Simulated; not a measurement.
# 4-layer 2H-ZrBr2 (2H stacking) in a perpendicular field

Wanted: the out-of-plane response of the 4-layer 2H-ZrBr2 (2H stacking). A positive field points along +c.

Method: plane-wave DFT, PBE-D3(BJ), built-in PAW (set soft_1); PAW set soft_1.

## Step 1: Starting point

The cell holds 12 atoms: 8 Br and 4 Zr. Cell: a = 3.798 Å, b = 3.798 Å, c = 80.166 Å, α = 90.0°, β = 90.0°, γ = 120.0°. Regions: layer 1: 2H-ZrBr2, 3 atoms (2 Br and 1 Zr); layer 2: 2H-ZrBr2, 3 atoms (2 Br and 1 Zr); layer 3: 2H-ZrBr2, 3 atoms (2 Br and 1 Zr); layer 4: 2H-ZrBr2, 3 atoms (2 Br and 1 Zr). Vacuum lies along c.

## Step 2: Relaxing the slab

The starting cell is a guess, so the in-plane lattice and the atoms are relaxed first, with the slab cut off from its images along the normal.

Input file input.yaml:

```yaml
crystal:
  lattice:
    - [3.7983, 0.0, 0.0]
    - [-1.89915, 3.2894242912, 0.0]
    - [0.0, 0.0, 80.1661562116]
  atoms:
    - { symbol: Br, position: [0.3333333333, 0.6666666667, 0.3467797549] }
    - { symbol: Zr, position: [0.0, 0.0, 0.3701159059] }
    - { symbol: Br, position: [0.3333333333, 0.6666666667, 0.3934520569] }
    - { symbol: Br, position: [0.0, 0.0, 0.433369151] }
    - { symbol: Zr, position: [0.3333333333, 0.6666666667, 0.456705302] }
    - { symbol: Br, position: [0.0, 0.0, 0.4800414529] }
    - { symbol: Br, position: [0.3333333333, 0.6666666667, 0.5199585471] }
    - { symbol: Zr, position: [0.0, 0.0, 0.543294698] }
    - { symbol: Br, position: [0.3333333333, 0.6666666667, 0.566630849] }
    - { symbol: Br, position: [0.0, 0.0, 0.6065479431] }
    - { symbol: Zr, position: [0.3333333333, 0.6666666667, 0.6298840941] }
    - { symbol: Br, position: [0.0, 0.0, 0.6532202451] }
  periodic: [true, true, false]
kpoints:
  mp_grid: { grid: [12, 12, 1] }
hamiltonian:
  xc: pbe
  dispersion: d3bj
  pseudopotentials: { kind: paw, paw: { folder: soft_1 } }
scf:
  occupations: { method: fermi_dirac, width: 0.05 }
  convergence: { dr2_threshold: 1.0e-09 }
relax:
  f_tol: 0.004
  max_steps: 90
  cell: {}
output:
  write_potential: true
  write_density: true
  volumetric_format: npy
```

Started as:

```bash
dft run input.yaml --threads 4 --pin off --max-ram 12288MiB --backend cpu --events-out ev --progress --plain --runs-dir out
```

Numbers of over 12 decimals in the logs are rounded to 6 here.

Log:

```text
Warning: relax.cell: scf.convergence.dr2_threshold = 1e-9 eV is looser than the 1.00433609141e-10 eV advised for a relaxation that steers and ends on the stress (1e-10 eV for each atom of the cell: 12, times the square of relax.cell.stress_2d_tol = 0.05 N/m over 34.6 Å (the atoms' height at the walk's start and 5 Å past either face), 1.447e-2 GPa, over a crystal's default 0.05). What an SCF threshold leaves in a stress goes as its square root, and in the free energy as the threshold itself, and one threshold admits the most on a small cell: [figures from the program's tests cut] Set scf.convergence.dr2_threshold to 1.00433609141e-10 eV or tighter. [rest of the remark cut]
Engine: dft, x86_64-unknown-linux-gnu
Pseudopotentials: kind: paw
Pseudopotential: Br, paw, valence charge 7, recommended cutoff 420 eV (normal), soft_1/Br.paw
Pseudopotential: Zr, paw, valence charge 12, recommended cutoff 420 eV (normal), soft_1/Zr.paw
Functional definition: PBE
  parameter kappa = 0.804
  parameter beta = 0.066725
  exchange = pbe_x(kappa = kappa, mu = beta*pi^2/3)
  correlation = pbe_c(beta = beta)
Crystal: 12 atoms, lattice volume = 1001.614 Å³
Basis set: ecut = 420 eV, 19611 PW (Γ), exchange–correlation on 54×54×1080 points (8 copies of the dense FFT grid, shifted against one another)
Bands: 64, of which v1, the nominal top of the filled ones, is band 52 counted from 1 (51 counted from 0)
Symmetry: 12 space group operations
Space group: P-3m1 (ITA 164), of the structure as read, at distance tolerance 1.0e-4 Å
k-points: 19 of 144
Non-local potential: Br, projectors of the file, l = 0: 2, l = 1: 2, l = 2: 2
Non-local potential: Zr, projectors of the file, l = 0: 3, l = 1: 2, l = 2: 2, l = 3: 1
PAW form: soft (Blöchl's): semilocal exchange-correlation on the pseudo side does not see the compensation charge
PAW one-centre angular grid: Br, 110 points (default); XC on 64 Gauss nodes
PAW one-centre angular grid: Zr, 590 points (default); XC on 64 Gauss nodes
Initial density: superposition of atomic densities (neutral atoms: chi_scale 0, normalization atom)
Initial wavefunctions: pseudopotential atomic-orbital guess
Functional: x = pbe(κ = 0.804, μ = 0.219515), c = pbe(β = 0.066725)
iter 1 solved again at ethr=2.69e-3 eV; its pass at ethr=3.10e-3 eV (dr2=2.79e0 eV) is discarded
SCF iter   1: F=—  HF=-39019.332469 eV  |F-HF|=—  |Δ(HF+E_count)|=         —  Δρ=1.22e-2  dr2=2.80e0  ethr=2.69e-3  ⟨swp⟩=1.0  Hψ=8424  notcnv=0
preconditioner: auto → Resta (q_TF=auto, 1.870 Å⁻¹)  ε∞=2.4  [insulator: Δε(μ)=0.819 eV  Ē_g=8.466 eV  σ=0.050 eV  W_gap=1.00  n_scr=46 (ndim 8)  ℏωp=10.0 eV  f_vac=0.647  D(μ)=0.00/eV (n_scr^D=0)  ε∞_Penn≈2.4  vacuum switching on, ρ_ref=5.2e-3 e/Å³]
SCF iter   2: F=—  HF=-39018.755045 eV  |F-HF|=—  |Δ(HF+E_count)|=   5.77e-1  Δρ=6.36e-3  dr2=3.43e-1  ethr=2.69e-3  ⟨swp⟩=2.7  Hψ=2082  notcnv=0  defer=4
SCF iter   3: F=—  HF=-39018.748978 eV  |F-HF|=—  |Δ(HF+E_count)|=   6.07e-3  Δρ=2.30e-3  dr2=7.52e-2  ethr=3.29e-4  ⟨swp⟩=4.0  Hψ=3108  notcnv=0  defer=22
SCF iter   4: F=—  HF=-39018.746739 eV  |F-HF|=—  |Δ(HF+E_count)|=   2.24e-3  Δρ=8.43e-4  dr2=1.20e-2  ethr=7.23e-5  ⟨swp⟩=3.5  Hψ=2484  notcnv=0  defer=22
SCF iter   5: F=—  HF=-39018.746736 eV  |F-HF|=—  |Δ(HF+E_count)|=   3.53e-6  Δρ=1.72e-4  dr2=4.16e-4  ethr=1.16e-5  ⟨swp⟩=2.5  Hψ=1992  notcnv=0  defer=19
SCF iter   6: F=—  HF=-39018.747014 eV  |F-HF|=—  |Δ(HF+E_count)|=   2.78e-4  Δρ=5.90e-5  dr2=1.75e-4  ethr=4.00e-7  ⟨swp⟩=3.3  Hψ=2771  notcnv=0  defer=19
SCF iter   7: F=—  HF=-39018.747013 eV  |F-HF|=—  |Δ(HF+E_count)|=   6.29e-7  Δρ=2.04e-5  dr2=1.30e-5  ethr=1.68e-7  ⟨swp⟩=2.6  Hψ=1868  notcnv=0  defer=19
SCF iter   8: F=—  HF=-39018.746994 eV  |F-HF|=—  |Δ(HF+E_count)|=   1.91e-5  Δρ=5.79e-6  dr2=7.48e-7  ethr=1.25e-8  ⟨swp⟩=3.0  Hψ=2163  notcnv=0  defer=19
SCF iter   9: F=—  HF=-39018.747322 eV  |F-HF|=—  |Δ(HF+E_count)|=   3.27e-4  Δρ=2.76e-6  dr2=2.91e-7  ethr=7.19e-10  ⟨swp⟩=3.0  Hψ=2494  notcnv=0  defer=19
SCF iter  10: F=—  HF=-39018.747322 eV  |F-HF|=—  |Δ(HF+E_count)|=   7.23e-9  Δρ=8.95e-7  dr2=1.55e-8  ethr=2.80e-10  ⟨swp⟩=2.9  Hψ=2095  notcnv=0  defer=19
SCF iter  11: F=—  HF=-39018.747322 eV  |F-HF|=—  |Δ(HF+E_count)|=   7.99e-9  Δρ=2.80e-7  dr2=2.30e-9  ethr=1.49e-11  ⟨swp⟩=3.2  Hψ=2532  notcnv=0  defer=19
SCF iter  12: F=-39018.747322 eV  HF=-39018.747322 eV  |F-HF|=5.82e-11  |Δ(HF+E_count)|=   1.10e-9  Δρ=1.30e-7  dr2=6.76e-10  ethr=1.00e-12  ⟨swp⟩=12.3  Hψ=9401  notcnv=0
SCF 1 converged in 12 iterations: F = -39018.747322 eV  dr2 = 6.76e-10
  greatest PAW one-centre occupation: 0.996 electrons in one spin orbital (limit 2), on the Zr atom at site 7 (counted from 0), in its partial waves of l = 0
relax step   1: F+E_penalty+E_count = -39018.74732172 eV  Δ(F+E_penalty+E_count) = +0.000e0 eV  max|allowed force component| = 9.215e-1 eV/Å  Δτ_max = 0.0000 Å  P = -26.341 N/m  Ω = 1001.614 Å³  fix = [c, alpha, beta]  reactions: c -0.000 N/m  (12 SCF iters, accepted)
Crystal: 12 atoms, lattice volume = 906.410 Å³
Basis set: ecut = 420 eV, 17475 PW (Γ), exchange–correlation on 54×54×1080 points (8 copies of the dense FFT grid, shifted against one another)
Initial density: handed on by an earlier stage of this run
Initial wavefunctions: those handed on with the density
iter 1 solved again at ethr=1.46e-3 eV; its pass at ethr=3.10e-3 eV (dr2=1.52e0 eV) is discarded
SCF iter   1: F=—  HF=-39020.697999 eV  |F-HF|=—  |Δ(HF+E_count)|=         —  Δρ=5.90e-3  dr2=1.52e0  ethr=1.46e-3  ⟨swp⟩=1.4  Hψ=8539  notcnv=0
preconditioner: auto → Resta (q_TF=auto, 1.902 Å⁻¹)  ε∞=2.4  [insulator: Δε(μ)=1.026 eV  Ē_g=8.952 eV  σ=0.050 eV  W_gap=1.00  n_scr=48 (ndim 8)  ℏωp=10.5 eV  f_vac=0.651  D(μ)=0.00/eV (n_scr^D=0)  ε∞_Penn≈2.4  vacuum switching on, ρ_ref=5.8e-3 e/Å³]
SCF iter   2: F=—  HF=-39020.426694 eV  |F-HF|=—  |Δ(HF+E_count)|=   2.71e-1  Δρ=2.60e-3  dr2=1.34e-1  ethr=1.46e-3  ⟨swp⟩=4.2  Hψ=2737  notcnv=0  defer=15
SCF iter   3: F=—  HF=-39020.392328 eV  |F-HF|=—  |Δ(HF+E_count)|=   3.44e-2  Δρ=9.66e-4  dr2=9.97e-3  ethr=1.29e-4  ⟨swp⟩=3.3  Hψ=2685  notcnv=0  defer=43
SCF iter   4: F=—  HF=-39020.391730 eV  |F-HF|=—  |Δ(HF+E_count)|=   5.99e-4  Δρ=2.57e-4  dr2=1.24e-3  ethr=9.59e-6  ⟨swp⟩=3.2  Hψ=2633  notcnv=0  defer=43
SCF iter   5: F=—  HF=-39020.391571 eV  |F-HF|=—  |Δ(HF+E_count)|=   1.59e-4  Δρ=1.23e-4  dr2=2.25e-4  ethr=1.19e-6  ⟨swp⟩=3.2  Hψ=2203  notcnv=0  defer=43
SCF iter   6: F=—  HF=-39020.391596 eV  |F-HF|=—  |Δ(HF+E_count)|=   2.54e-5  Δρ=7.53e-5  dr2=7.68e-5  ethr=2.16e-7  ⟨swp⟩=2.9  Hψ=2490  notcnv=0  defer=43
[...]
relax step   5: F+E_penalty+E_count = -39020.61967386 eV  Δ(F+E_penalty+E_count) = -4.094e-3 eV  max|allowed force component| = 5.388e-3 eV/Å  Δτ_max = 0.0466 Å  P = -0.092 N/m  Ω = 858.375 Å³  energy of the carried Pulay correction = +1.522e-3 eV  fix = [c, alpha, beta]  reactions: c -0.000 N/m  (10 SCF iters, accepted)
[...]
relax step   6: F+E_penalty+E_count = -39020.62008259 eV  Δ(F+E_penalty+E_count) = -4.087e-4 eV  max|allowed force component| = 2.306e-3 eV/Å  Δτ_max = 0.0215 Å  P = -0.005 N/m  Ω = 858.163 Å³  energy of the carried Pulay correction = +1.524e-3 eV  fix = [c, alpha, beta]  reactions: c -0.000 N/m  (9 SCF iters, accepted)
[...]
relax step   7: F+E_penalty+E_count = -39020.62025041 eV  Δ(F+E_penalty+E_count) = -1.678e-4 eV  max|allowed force component| = 2.492e-3 eV/Å  Δτ_max = 0.0267 Å  P = +0.047 N/m  Ω = 858.136 Å³  energy of the carried Pulay correction = +1.525e-3 eV  fix = [c, alpha, beta]  reactions: c +0.000 N/m  (9 SCF iters, accepted)
[...]
relax step   8: F+E_penalty+E_count = -39020.61845231 eV  Δ(F+E_penalty+E_count) = +1.798e-3 eV  max|allowed force component| = 2.401e-3 eV/Å  Δτ_max = 0.0000 Å  P = +0.051 N/m  Ω = 858.136 Å³  fix = [c, alpha, beta]  reactions: c +0.000 N/m  stress off target by 5.05e-2 N/m on what of the cell is left free  SCF on the basis re-selected at this cell (its energy is not comparable with the rows above)  (4 SCF iters)
[...]
relax step   9: F+E_penalty+E_count = -39020.61844213 eV  Δ(F+E_penalty+E_count) = +1.018e-5 eV  max|allowed force component| = 2.419e-3 eV/Å  Δτ_max = 0.0032 Å  P = -0.039 N/m  Ω = 858.588 Å³  energy of the carried Pulay correction = -6.240e-6 eV  fix = [c, alpha, beta]  reactions: c -0.000 N/m  (8 SCF iters, accepted)
iter 1 solved again at ethr=1.35e-7 eV; its pass at ethr=3.10e-3 eV (dr2=1.40e-4 eV) is discarded
SCF iter   1: F=—  HF=-39020.618060 eV  |F-HF|=—  |Δ(HF+E_count)|=         —  Δρ=7.90e-7  dr2=2.39e-9  ethr=1.35e-7  ⟨swp⟩=8.3  Hψ=13565  notcnv=0
eigensolver tolerance schedule: the retry pair's looser diagonalisation over-reported the residual by 58733.70 of it (diagonalisation noise at an unbounded share of the residual, at the tolerance the schedule requests for it); recorded, not acted on — ethr = c·dr2/N_el stays at c = 1.0e-1
SCF iter   2: F=—  HF=-39020.618448 eV  |F-HF|=—  |Δ(HF+E_count)|=   3.88e-4  Δρ=4.66e-7  dr2=1.55e-9  ethr=2.29e-12  ⟨swp⟩=7.1  Hψ=6050  notcnv=0
SCF iter   3: F=-39020.618449 eV  HF=-39020.618448 eV  |F-HF|=4.77e-7  |Δ(HF+E_count)|=   1.18e-7  Δρ=3.04e-7  dr2=3.63e-10  ethr=1.00e-12  ⟨swp⟩=15.9  Hψ=10546  notcnv=0
SCF 10 converged in 3 iterations: F = -39020.618449 eV  dr2 = 3.63e-10
relax step  10: F+E_penalty+E_count = -39020.61844854 eV  Δ(F+E_penalty+E_count) = -6.408e-6 eV  max|allowed force component| = 2.419e-3 eV/Å  Δτ_max = 0.0000 Å  P = -0.039 N/m  Ω = 858.588 Å³  fix = [c, alpha, beta]  reactions: c -0.000 N/m  stress off target by 3.94e-2 N/m on what of the cell is left free  SCF on the basis re-selected at this cell (its energy is not comparable with the rows above)  (3 SCF iters)
basis re-selected at this cell: Δ(F+E_penalty+E_count) = -6.408e-6 eV, ΔP = -0.000 N/m vs the last step (what re-selecting the basis moved, of the pressure what is left beyond the Pulay correction that the steps carried, after the strain that the cell walked since its last selection, with what the two solves' SCF thresholds leave and, on support functions, any second-order correction that the steps lacked; it is no m [...]
WARN: The input density's exchange-correlation potential varies sharply where the density is thin. Do not read a vacuum level from v_tot or v_xc, or from such a field of the output density. On a cell that repeats whose density bears no net charge and no dipole along the vacuum's axis use v_es (v_loc + v_h of the components); under efield.dipole_correction with no amplitude use v_es + v_field, which holds any external [...]
SCF converged after 3 iterations
Free energy (F): -39020.618449 eV
Harris-Foulkes:  -39020.618448 eV  (|F-HF|=4.77e-7)
Internal energy: -39020.618291 eV  (E = F + TS)
E sigma→0 (E₀):  -39020.618370 eV
Entropy (-TS):   -0.000157 eV (-0.013 meV/atom)
Fermi energy:    -3.337298 eV
--- Per-component energies (eV) ---
  E_band       = -1965.977225
  E_kinetic    = 2329.459050
  E_local      = -1014879.084689  (includes V_loc(G=0)·N_el)
  E_nonlocal   = 711.698924
  E_hartree    = 505950.876005
  E_xc         = -2199.767402
  E_vxc        = -1610.541964  (∫ρ·V_xc dr)
  E_paw        = -30365.731773  (= ΣΔE_a)
  E_vpaw       = -419.260425  (= ΣTr[D̂ρ^β])
  E_aug_tail   = -0.000114  (compensation charges beyond the density's cutoff)
  E_ewald      = 499435.956546
  E_disp       = -4.024838  (pairwise vdW)
  E_smearing   = -0.000157  (= −TS)
  E_closure    = -0.000000  (closes the sum)
  Σ components = -39020.618449   (vs F -39020.618449, Δ=0.00e0)
--- Forces (eV/Å), atoms counted from 1 ---
  atom   1  Br     0.00000000    -0.00000000     0.00009459
  atom   2  Zr     0.00000000    -0.00000000     0.00014376
  atom   3  Br    -0.00000000    -0.00000000    -0.00148234
  atom   4  Br     0.00000000     0.00000000     0.00091364
  atom   5  Zr    -0.00000000     0.00000000    -0.00020037
  atom   6  Br     0.00000000     0.00000000     0.00241949
  atom   7  Br     0.00000000    -0.00000000    -0.00241949
  atom   8  Zr     0.00000000    -0.00000000     0.00020037
  atom   9  Br    -0.00000000    -0.00000000    -0.00091364
  atom  10  Br    -0.00000000     0.00000000     0.00148234
  atom  11  Zr    -0.00000000     0.00000000    -0.00014376
  atom  12  Br     0.00000000     0.00000000    -0.00009459
  max |Σ_I F_I| component: 1.16e-17 eV/Å
--- 2D stress c σ (N/m, compression-positive) ---
       -0.039425      -0.000000      -0.000000
        0.000000      -0.039425       0.000000
       -0.000000       0.000000      -0.000000
  P = ½ c Tr σ = -0.0394 N/m
--- Band table (eV; the first three rows and the last of 19) ---
  k-point 0: bands = [... 48 lower, -4.5068, -4.3706, -4.2002, -4.0749, -2.5452, -2.5452, -2.5230, -2.5230, ... 8 higher]
  k-point 1: bands = [... 48 lower, -4.4595, -4.3515, -4.2191, -4.1238, -2.6371, -2.6240, -2.5926, -2.5628, ... 8 higher]
  k-point 2: bands = [... 48 lower, -4.4009, -4.3657, -4.3281, -4.3056, -2.8669, -2.7853, -2.6526, -2.5145, ... 8 higher]
  k-point 18: bands = [... 48 lower, -3.7137, -3.6873, -3.6528, -3.6240, -1.9948, -1.8142, -1.7162, -1.7162, ... 8 higher]
  the weakly bound empty levels are not read free of the cell's end (no_gap_told)
--- Relaxed structure (8 steps of the walk, 8 accepted, 2 SCFs on fresh bases) ---
  F+E_penalty+E_count = -39020.61844854 eV   max|allowed force component| = 2.419e-3 eV/Å   (the final SCF, on the basis selected at the relaxed cell)
  cell:  # Å, volume = 858.5883 Å³
    - [3.516670, 0, 0]
    - [-1.758335, 3.045526, 0]
    - [0, 0, 80.1661562116]
  atoms:
    - { symbol: Br, position: [0.333333, 0.666667, 0.348936] }
    - { symbol: Zr, position: [7.900159349423513e-18, -5.08852219630634e-17, 0.371846] }
    - { symbol: Br, position: [0.333333, 0.666667, 0.394700] }
    - { symbol: Br, position: [8.408689261099991e-18, -5.08852219630634e-17, 0.434449] }
    - { symbol: Zr, position: [0.333333, 0.666667, 0.457284] }
    - { symbol: Br, position: [9.193224889834792e-18, -5.08852219630634e-17, 0.480117] }
    - { symbol: Br, position: [0.333333, 0.666667, 0.519883] }
    - { symbol: Zr, position: [9.703491178107441e-18, -5.08852219630634e-17, 0.542716] }
    - { symbol: Br, position: [0.333333, 0.666667, 0.565551] }
    - { symbol: Br, position: [1.0226245675094424e-17, -5.08852219630634e-17, 0.605300] }
    - { symbol: Zr, position: [0.333333, 0.666667, 0.628154] }
    - { symbol: Br, position: [1.0935913963452142e-17, -5.08852219630634e-17, 0.651064] }
```

Run time: 2.1 min. Hardware: 4 threads of AMD EPYC 9R14 (Zen 4), shared host; peak memory 2.4 GiB.

The steps of the relaxation:

```
step  energy less that of the first step (eV)  largest force component (eV/Å)  volume (Å³)
   1                                   0.0000                          0.9215      1001.61
   2                                  -1.6446                          0.3200       906.41
   3                                  -1.6964                          0.3404       819.31
   4                                  -1.8683                          0.0268       861.76
   5                                  -1.8724                          0.0054       858.38
   6                                  -1.8728                          0.0023       858.16
   7                                  -1.8729                          0.0025       858.14
  8*                                  -1.8711                          0.0024       858.14
   9                                  -1.8711                          0.0024       858.59
 10*                                  -1.8711                          0.0024       858.59
```

Relaxation steps marked * repeat the geometry before them on a plane-wave basis chosen anew for their cell, so energy and pressure can jump there.

The run keeps the 12 symmetry operations that it works with, so distortions that break them were not tested.

```
cell as run  before  after  change
      a (Å)   3.798  3.517  -7.4 %
      b (Å)   3.798  3.517  -7.4 %
```

The atoms that moved most (Å, along periodic axes as changes of fractional coordinates times the final cell, across vacuum about the mean position):

```
atom     dx     dy      dz  length
Br12  0.000  0.000  -0.173   0.173
 Br1  0.000  0.000   0.173   0.173
Zr11  0.000  0.000  -0.139   0.139
 Zr2  0.000  0.000   0.139   0.139
 Br3  0.000  0.000   0.100   0.100
Br10  0.000  0.000  -0.100   0.100
 Br4  0.000  0.000   0.087   0.087
 Br9  0.000  0.000  -0.087   0.087
```

This step gave:

* energy at zero smearing: -39020.6184 eV

The lattice constant a goes from 3.798 to 3.517 Å.

(Continued in part 2 of 3.)

[Logs are printed without paths, hosts, clocks, repeated set-up lines and the standing remarks that a program may print on its own settings, such as how far it seeks lower states.]

[Hosts, paths, dates, database ids (printed as entryN), source tags and the programs' standing remarks are cut or masked in the printed files.]

[Maps of the electrostatic potential energy from the program leave out the sawtooth potential of an applied field or a dipole correction, so their vacuum need not be flat; planar profiles and work functions include it.]
